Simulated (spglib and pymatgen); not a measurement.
Space group Pbam (No. 55); a = 7.005 Å, b = 11.943 Å, c = 3.930 Å, α = β = γ = 90.00°

```csv
atom,site,symmetry,x,y,z
Na,4h,..m,0.4120,0.1835,0.5000
Cd,2a,..2/m,0.0000,0.0000,0.0000
Cl,4h,..m,0.2520,0.4562,0.5000
Cl,4g,..m,0.1260,0.2044,0.0000
```

How many optical modes are there at Γ, of which symmetry, and which show in IR and Raman spectra?

Point group mmm, 14 atoms in the primitive cell, 42 modes. Γ = 6Ag + 6B1g + 3B2g + 3B3g + 4Au + 4B1u + 8B2u + 8B3u. Acoustic: B1u + B2u + B3u. IR active: 3B1u + 7B2u + 7B3u. Raman active: 6Ag + 6B1g + 3B2g + 3B3g. Silent: 4Au. (Labels as in phonopy's character tables, standard setting.)

Coordinates from mp-28658 of the Materials Project (computed, not measured). (spglib and pymatgen; tolerance 0.01 Å.)
